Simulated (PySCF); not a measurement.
Gas-phase reaction: 2 i-Si₄H₁₀ + 3 SiF₂ → 2 SiHF₃ + 3 c-Si₃H₆

Computed with PySCF and rigid-rotor harmonic-oscillator thermochemistry at 1 bar. † marks an energy on the PBE0/def2-TZVP geometry and frequencies; other levels use their own. MP2 freezes the core. 6-31G* has spherical d functions here. All species are closed-shell singlets. B3LYP is the form with VWN-RPA correlation. c-Si₃H₆: computed as isolated molecules; such fragments, hydroxides, amides, oligomers or adducts are transient or little studied in the gas. MP2 isn't extrapolated to the basis-set limit.

```
level            ΔH°(298 K), kJ
---------------  --------------
B3LYP/6-31G*                  …
HF/6-31G*                     …
HF/def2-TZVP†                 …
MP2/def2-SVP†                -5
MP2/def2-TZVPP†             -34
PBE0/def2-TZVP              -59
```

**Question.** Complete the blanks.

**Answer.** 
- B3LYP/6-31G*, ΔH°(298 K), kJ: 22
- HF/6-31G*, ΔH°(298 K), kJ: 28
- HF/def2-TZVP†, ΔH°(298 K), kJ: 11
